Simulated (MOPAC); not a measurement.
Job for MOPAC: PM6 on C4H6 (SMILES C1=CCC1).

```
PM6 1SCF PRECISE CHARGE=0 THREADS=1
C4H6

C      1.14158614 1     0.01862186 1    -0.00358540 1
C      0.37909907 1    -1.06956415 1     0.12607900 1
C     -0.92805132 1    -0.30796713 1     0.03756672 1
C     -0.03170602 1     0.97125307 1    -0.11487743 1
H      2.21181333 1     0.17938681 1    -0.02393865 1
H      0.59919027 1    -2.12206459 1     0.25037199 1
H     -1.55150543 1    -0.32584918 1     0.93403116 1
H     -1.55364966 1    -0.53438095 1    -0.82847318 1
H     -0.13445947 1     1.49101567 1    -1.06983926 1
H     -0.13231692 1     1.69954859 1     0.69266504 1
```

The log:

```
*******************************************************************************
 **                                                                           **
 **                              MOPAC v23.2.5                                **
 **                                                                           **
 *******************************************************************************
 ** MOPAC's Digital Object Identifier: https://doi.org/10.5281/zenodo.6511958 **
 **                                                                           **
 ** Please cite the open-source release paper for use of this MOPAC version:  **
 ** J. E. Moussa and J. J. P. Stewart (2026)                                  **
 ** MOPAC: An open-source semiempirical molecular orbital program             **
 ** J. Open Source Softw., 11(119), 8025, https://doi.org/10.21105/joss.08025 **
 *******************************************************************************

                              PM6 CALCULATION RESULTS

 *******************************************************************************
 *  PM6        - The PM6 Hamiltonian to be used
 *
 *
 *
 *                 CHARGE ON SYSTEM = 0
 *
 *
 *
 *  PRECISE    - TIGHTER CRITERIA TO BE USED
 *  1SCF       - DO 1 SCF AND THEN STOP
 *  THREADS=1  - MULTI-THREADING NOT USED
 *  T=         - A TIME OF 172800.0 SECONDS REQUESTED
 *  DUMP=N     - RESTART FILE WRITTEN EVERY 7200.0 SECONDS REQUESTED
 *******************************************************************************
PM6 1SCF PRECISE CHARGE=0 THREADS=1
 C4H6

   ATOM   CHEMICAL          X               Y               Z
  NUMBER   SYMBOL      (ANGSTROMS)     (ANGSTROMS)     (ANGSTROMS)

     1       C          1.14158614  *   0.01862186  *  -0.00358540  *
     2       C          0.37909907  *  -1.06956415  *   0.12607900  *
     3       C         -0.92805132  *  -0.30796713  *   0.03756672  *
     4       C         -0.03170602  *   0.97125307  *  -0.11487743  *
     5       H          2.21181333  *   0.17938681  *  -0.02393865  *
     6       H          0.59919027  *  -2.12206459  *   0.25037199  *
     7       H         -1.55150543  *  -0.32584918  *   0.93403116  *
     8       H         -1.55364966  *  -0.53438095  *  -0.82847318  *
     9       H         -0.13445947  *   1.49101567  *  -1.06983926  *
    10       H         -0.13231692  *   1.69954859  *   0.69266504  *



          CARTESIAN COORDINATES

    NO.       ATOM           X           Y           Z

     1         C          1.1416      0.0186     -0.0036
     2         C          0.3791     -1.0696      0.1261
     3         C         -0.9281     -0.3080      0.0376
     4         C         -0.0317      0.9713     -0.1149
     5         H          2.2118      0.1794     -0.0239
     6         H          0.5992     -2.1221      0.2504
     7         H         -1.5515     -0.3258      0.9340
     8         H         -1.5536     -0.5344     -0.8285
     9         H         -0.1345      1.4910     -1.0698
    10         H         -0.1323      1.6995      0.6927

 General Reference for PM6:
 "Optimization of Parameters for Semiempirical Methods V: Modification of NDDO Approximations
 and Application to 70 Elements", J. J. P. Stewart, J. Mol. Mod., 13, 1173-1213 (2007)
 URL: https://link.springer.com/article/10.1007/s00894-007-0233-4

           Empirical Formula: C4 H6  =    10 atoms



      MOLECULAR POINT GROUP   :   C2v


      RHF CALCULATION, NO. OF DOUBLY OCCUPIED LEVELS = 11


 -------------------------------------------------------------------------------
 PM6 1SCF PRECISE CHARGE=0 THREADS=1
 C4H6



     1SCF WAS SPECIFIED, SO BFGS WAS NOT USED
     SCF FIELD WAS ACHIEVED


                              PM6 CALCULATION
                                                       MOPAC v23.2.5 Linux




          FINAL HEAT OF FORMATION =         34.44044 KCAL/MOL =     144.09881 KJ/MOL


          COSMO AREA              =         99.19 SQUARE ANGSTROMS
          COSMO VOLUME            =         83.58 CUBIC ANGSTROMS

          IONIZATION POTENTIAL    =          9.825826 EV
          HOMO LUMO ENERGIES (EV) =         -9.826  1.260
          NO. OF FILLED LEVELS    =         11
          MOLECULAR WEIGHT        =         54.0914         POINT GROUP:  C2v

          MOLECULAR DIMENSIONS (Angstroms)

            Atom       Atom       Distance
            H     9    H     6     3.91606
            H     5    H     7     3.91516
            H    10    H     8     2.47114


          SCF CALCULATIONS        =          1





   ATOM   CHEMICAL          X               Y               Z
  NUMBER   SYMBOL      (ANGSTROMS)     (ANGSTROMS)     (ANGSTROMS)

     1       C          1.14158614  *   0.01862186  *  -0.00358540  *
     2       C          0.37909907  *  -1.06956415  *   0.12607900  *
     3       C         -0.92805132  *  -0.30796713  *   0.03756672  *
     4       C         -0.03170602  *   0.97125307  *  -0.11487743  *
     5       H          2.21181333  *   0.17938681  *  -0.02393865  *
     6       H          0.59919027  *  -2.12206459  *   0.25037199  *
     7       H         -1.55150543  *  -0.32584918  *   0.93403116  *
     8       H         -1.55364966  *  -0.53438095  *  -0.82847318  *
     9       H         -0.13445947  *   1.49101567  *  -1.06983926  *
    10       H         -0.13231692  *   1.69954859  *   0.69266504  *

                             CARTESIAN COORDINATES

   1    C        1.141586140     0.018621860    -0.003585400
   2    C        0.379099070    -1.069564150     0.126079000
   3    C       -0.928051320    -0.307967130     0.037566720
   4    C       -0.031706020     0.971253070    -0.114877430
   5    H        2.211813330     0.179386810    -0.023938650
   6    H        0.599190270    -2.122064590     0.250371990
   7    H       -1.551505430    -0.325849180     0.934031160
   8    H       -1.553649660    -0.534380950    -0.828473180
   9    H       -0.134459470     1.491015670    -1.069839260
  10    H       -0.132316920     1.699548590     0.692665040


           Empirical Formula: C4 H6  =    10 atoms



      MOLECULAR POINT GROUP   :   C2v


                  EIGENVALUES
 -30.25248 -23.03853 -22.44009 -17.91319 -16.46140 -15.80036 -13.57007 -12.49822
 -11.88677 -11.56642  -9.82583   1.26034   3.51407   3.86965   4.54101   5.57074
   5.94316   6.15721   6.16253   6.34421   6.39340   6.55002


              NET ATOMIC CHARGES AND DIPOLE CONTRIBUTIONS

  ATOM NO.   TYPE          CHARGE      No. of ELECS.   s-Pop       p-Pop
    1          C          -0.167118        4.1671     1.12232     3.04480
    2          C          -0.167118        4.1671     1.12232     3.04480
    3          C          -0.270001        4.2700     1.09261     3.17740
    4          C          -0.270001        4.2700     1.09261     3.17740
    5          H           0.152122        0.8479     0.84788
    6          H           0.152122        0.8479     0.84788
    7          H           0.142499        0.8575     0.85750
    8          H           0.142499        0.8575     0.85750
    9          H           0.142499        0.8575     0.85750
   10          H           0.142499        0.8575     0.85750
 DIPOLE           X         Y         Z       TOTAL
 POINT-CHG.    -0.230     0.159    -0.019     0.280
 HYBRID        -0.050     0.034    -0.004     0.061
 SUM           -0.280     0.193    -0.023     0.341


          ATOMIC ORBITAL ELECTRON POPULATIONS

     Atom    s        px        py        pz
    1  C   1.12232   1.03145   1.00092   1.01243
    2  C   1.12232   0.99225   1.03958   1.01297
    3  C   1.09261   1.02358   1.00981   1.14401
    4  C   1.09261   1.00989   1.02331   1.14419
    5  H   0.84788
    6  H   0.84788
    7  H   0.85750
    8  H   0.85750
    9  H   0.85750
   10  H   0.85750

 **********************
 *                    *
 * JOB ENDED NORMALLY *
 *                    *
 **********************




 == MOPAC DONE ==
```

The run finished.

Cost: around 0.020 core-seconds (rough).
